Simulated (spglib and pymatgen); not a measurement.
**Ho5In3 in I4/mcm**

```cif
data_Ho20In12
_chemical_formula_sum 'Ho20 In12'
_space_group_name_H-M_alt 'I4/mcm'
_space_group_IT_number 140
_space_group_name_Hall '-I 4 2c'
_cell_length_a 12.13766
_cell_length_b 12.13766
_cell_length_c 6.12520
_cell_angle_alpha 90.000
_cell_angle_beta 90.000
_cell_angle_gamma 90.000
loop_
_atom_site_label
_atom_site_type_symbol
_atom_site_symmetry_multiplicity
_atom_site_Wyckoff_symbol
_atom_site_fract_x
_atom_site_fract_y
_atom_site_fract_z
_atom_site_occupancy
Ho1 Ho 16 k 0.08087 0.21869 0.00000 1
Ho2 Ho 4 b 0.00000 0.50000 0.25000 1
In1 In 8 h 0.33743 0.16257 0.00000 1
In2 In 4 a 0.00000 0.00000 0.25000 1
```

Q: What layers does a cut along (101) meet, and what is the surface unit cell?

A: Surface mesh 9.113 Å × 9.113 Å, angle 96.5°, area 82.51 Å². The stacking repeats (up to a lateral shift) every 5.468 Å. Layers (atoms within 0.1 Å grouped), per mesh:

```
layer  height (Å)  atoms  gap to next (Å)
-----  ----------  -----  ---------------
1            0.00     Ho             0.45
2            0.45     In             0.31
3            0.75     Ho             0.17
4            0.92  Ho In             0.17
5            1.10     Ho             0.31
6            1.40     In             0.45
7            1.85     Ho             0.88
8            2.73     Ho             0.45
9            3.18     In             0.31
10           3.49     Ho             0.17
11           3.66  Ho In             0.17
12           3.83     Ho             0.31
13           4.14     In             0.45
14           4.58     Ho             0.88
```

Structure: Materials Project mp-1189750, relaxed with DFT. Worked out with spglib and pymatgen to 0.01 Å.
